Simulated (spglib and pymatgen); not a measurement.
**V5Ge3B in P6₃/mcm**

Space group P6₃/mcm (No. 193); a = b = 7.3064 Å, c = 4.9100 Å, α = β = 90.00°, γ = 120.00°

```
atom  site  symmetry       x       y       z
----  ----  --------  ------  ------  ------
V       4d       3.2  0.3333  0.6667  0.0000
V       6g       m2m  0.2437  0.2437  0.2500
Ge      6g       m2m  0.6005  0.6005  0.2500
B       2b      -3.m  0.0000  0.0000  0.0000
```

Task: How many optical modes are there at Γ, of which symmetry, and which show in IR and Raman spectra?

Result: Point group 6/mmm, 18 atoms in the primitive cell, 54 modes. Γ = 2A1g + 3A2g + B1g + 2B2g + 3E1g + 5E2g + 4A2u + 4B1u + 2B2u + 6E1u + 4E2u. Acoustic: A2u + E1u. IR active: 3A2u + 5E1u. Raman active: 2A1g + 3E1g + 5E2g. Silent: 3A2g + B1g + 2B2g + 4B1u + 2B2u + 4E2u. (Labels as in phonopy's character tables, standard setting.)

Structure: Materials Project mp-1106398, relaxed with DFT. Analysis: spglib and pymatgen, 0.01 Å.
